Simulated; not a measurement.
composition Si15As, cell Si60As4, brought to this temperature after a much hotter stage [in the run: it was liquid; mean temperature 2109 K (target 2090 K); density 2.55 g/cm³, volume +6 % from the start cell's; one k-point, which a denser mesh shifts by 0.1 GPa in pressure and 0.09 eV/Å in forces]. The solute's share, one atom in sixteen, is far above doping levels in devices. Bonds are counted up to As-Si 3.14 Å, Si-Si 3.26 Å.

Task: What distribution of As-Si-Si angles does PBE give?

Result: mean 100°, standard deviation 31°.
```
angle (°) | p (1/°)
      1.5 |  0.0000
      4.5 |  0.0000
      7.5 |  0.0000
     10.5 |  0.0000
     13.5 |  0.0000
     16.5 |  0.0000
     19.5 |  0.0000
     22.5 |  0.0000
     25.5 |  0.0000
     28.5 |  0.0000
     31.5 |  0.0000
     34.5 |  0.0000
     37.5 |  0.0000
     40.5 | # 0.0002
     43.5 | ### 0.0010
     46.5 | ######### 0.0034
     49.5 | ############## 0.0055
     52.5 | ################### 0.0075
     55.5 | ##################### 0.0083
     58.5 | ####################### 0.0089
     61.5 | ######################## 0.0094
     64.5 | ####################### 0.0092
     67.5 | ####################### 0.0091
     70.5 | ######################## 0.0095
     73.5 | ########################### 0.0107
     76.5 | ########################### 0.0104
     79.5 | ############################# 0.0115
     82.5 | ############################# 0.0113
     85.5 | ############################## 0.0116
     88.5 | ############################## 0.0117
     91.5 | ############################# 0.0113
     94.5 | ############################ 0.0111
     97.5 | ############################ 0.0110
    100.5 | ########################### 0.0106
    103.5 | ########################## 0.0102
    106.5 | ############################ 0.0108
    109.5 | ######################### 0.0097
    112.5 | ######################## 0.0094
    115.5 | ######################## 0.0094
    118.5 | ####################### 0.0089
    121.5 | ###################### 0.0087
    124.5 | ################### 0.0075
    127.5 | ################### 0.0074
    130.5 | ################### 0.0072
    133.5 | ################ 0.0062
    136.5 | ################ 0.0064
    139.5 | ############### 0.0060
    142.5 | ################ 0.0063
    145.5 | ############# 0.0051
    148.5 | ############# 0.0052
    151.5 | ########### 0.0044
    154.5 | ############ 0.0046
    157.5 | ########## 0.0039
    160.5 | ######### 0.0034
    163.5 | ####### 0.0029
    166.5 | ##### 0.0021
    169.5 | #### 0.0017
    172.5 | #### 0.0015
    175.5 | ## 0.0009
    178.5 | # 0.0002
```
